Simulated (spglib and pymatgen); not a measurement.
# K(InGa)$_{2}$ in I4/mmm

```cif
data_Ga4In4K2
_chemical_formula_sum 'K2 In4 Ga4'
_space_group_name_H-M_alt 'I4/mmm'
_space_group_IT_number 139
_space_group_name_Hall '-I 4 2'
_cell_length_a 4.65730
_cell_length_b 4.65730
_cell_length_c 11.67049
_cell_angle_alpha 90.000
_cell_angle_beta 90.000
_cell_angle_gamma 90.000
loop_
_atom_site_label
_atom_site_type_symbol
_atom_site_symmetry_multiplicity
_atom_site_Wyckoff_symbol
_atom_site_fract_x
_atom_site_fract_y
_atom_site_fract_z
_atom_site_occupancy
K1 K 2 a 0.00000 0.00000 0.00000 1
In1 In 4 d 0.00000 0.50000 0.25000 1
Ga1 Ga 4 e 0.00000 0.00000 0.39178 1
```

Problem. Describe the stacking of atomic layers parallel to (001) and the surface mesh of an ideal cut.

Solution. Surface mesh 4.657 Å × 4.657 Å, angle 90.0°, area 21.69 Å². The stacking repeats (up to a lateral shift) every 5.835 Å. Layers (atoms within 0.1 Å grouped), per mesh:

```tsv
layer	height (Å)	atoms	gap to next (Å)
1	0.00	In2	1.65
2	1.65	Ga	1.26
3	2.92	K	1.26
4	4.18	Ga	1.65
```

The structure is the DFT-relaxed one (GGA, GGA+U or r2SCAN) of Materials Project entry mp-1211922. Worked out with spglib and pymatgen to 0.01 Å.
